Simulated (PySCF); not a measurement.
Method: PBE-D3(BJ)/def2-TZVP // r2SCAN-D4/def2-TZVP in PySCF 2.14.0. All species are isolated molecules in the gas phase. Excitations are Tamm–Dancoff values on a coarser integration grid. The basis has no diffuse functions, so Rydberg states are missing or too high.

Reference species (SMILES): `C=C(Cl)Cl` (neutral, multiplicity 1).

| Item | Value |
|---|---|
| T1 excitation (TDA) | 4.00 eV |
| S1 oscillator strength | 0.000 |

Changed species: `Cl/C=C/Cl`.

Problem. What does the change do to the T1 excitation (TDA) and S1 oscillator strength?

Solution. the T1 excitation (TDA) falls by 0.18 eV, to 3.82 eV; the S1 oscillator strength hardly moves.
